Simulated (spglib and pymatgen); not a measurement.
Simulated powder pattern, Fe Kα, λ = 1.93735 Å (kinematic, ideal powder, no thermal factors, no anomalous dispersion; the 14 strongest lines at most, above 1 %, up to 2θ = 90°):

```tsv
2θ (°)	I/Imax (%)
22.08	76
27.26	55
30.39	35
36.88	97
37.48	100
38.27	89
45.03	25
45.20	10.0
54.70	24
55.88	25
62.58	20
63.22	23
74.92	24
83.25	10
```

**Question.** To which candidate does the pattern belong?
A) AlFePO5, P2₁/c (No. 14), a = 7.2277 Å, b = 10.6472 Å, c = 5.5597 Å, α = γ = 90.00°, β = 98.16°
B) LiFeP2O7, C2 (No. 5), a = 6.6073 Å, b = 8.2224 Å, c = 4.5660 Å, α = γ = 90.00°, β = 103.77°
C) FeNiPO5, Pnma (No. 62), a = 7.4011 Å, b = 6.4326 Å, c = 7.4917 Å, α = β = γ = 90.00°
D) LiVPO5, Pnma (No. 62), a = 7.5540 Å, b = 6.3679 Å, c = 7.2944 Å, α = β = γ = 90.00°

**Answer.** B, LiFeP2O7, C2 (No. 5), a = 6.6073 Å, b = 8.2224 Å, c = 4.5660 Å, α = γ = 90.00°, β = 103.77°

Other candidates: FeNiPO5, DFT-relaxed, Materials Project mp-542158; LiVPO5, DFT-relaxed, Materials Project mp-26963; AlFePO5, DFT-relaxed, Materials Project mp-17477.

Structure: Materials Project mp-26181, relaxed with DFT. Worked out with spglib and pymatgen to 0.01 Å.
